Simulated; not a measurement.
# Direct or indirect: GaN (F-43m)

```cif
data_structure
_symmetry_space_group_name_H-M 'P 1'
_symmetry_Int_Tables_number 1
_cell_length_a 3.1869
_cell_length_b 3.1869
_cell_length_c 3.1869
_cell_angle_alpha 60.000
_cell_angle_beta 60.000
_cell_angle_gamma 60.000
_cell_volume 22.89
loop_
_atom_site_label
_atom_site_type_symbol
_atom_site_fract_x
_atom_site_fract_y
_atom_site_fract_z
_atom_site_occupancy
Ga1 Ga 0.00000 0.00000 0.00000 1
N1 N 0.25000 0.25000 0.25000 1
```

Method: PBE, independent particles, without spin-orbit coupling, line width 0.1 eV (Gaussian). The band structure gives a fundamental gap of 1.72 eV. The spectrum of vertical transitions near the edge:

```
E (eV)  Im ε, E ∥ xyz
  1.26           0.00
  1.38           0.00
  1.50           0.00
  1.62           0.03
  1.74           0.30
  1.86           0.69
  1.98           0.92
  2.10           1.06
  2.22           1.17
  2.34           1.25
  2.46           1.31
  2.58           1.37
  2.70           1.42
  2.82           1.47
  2.94           1.51
```

(1) Is the gap direct or indirect, and about where do vertical transitions set in?

Answers

(1) Direct: the band path has its least direct gap at the fundamental one, 1.72 eV, and the curves rise from there. Lines are broadened by 0.1 eV, which spreads the edge.

Measured cost of the runs behind these results (PBE, GaN, 2 atoms, k-mesh 9×9×9, cutoff 420 eV), all on 4 threads of Intel Xeon at 2.50GHz (Skylake/Cascade Lake), shared host:

| run | dense mesh | wall time |
| --- | --- | --- |
| SCF and bands | – | 1.9 s |
| SCF and optical response | 10×10×10 | 7.7 s |

[Logs are printed without paths, hosts, clocks, repeated set-up lines and the standing remarks that a program may print on its own settings, such as how far it seeks lower states.]
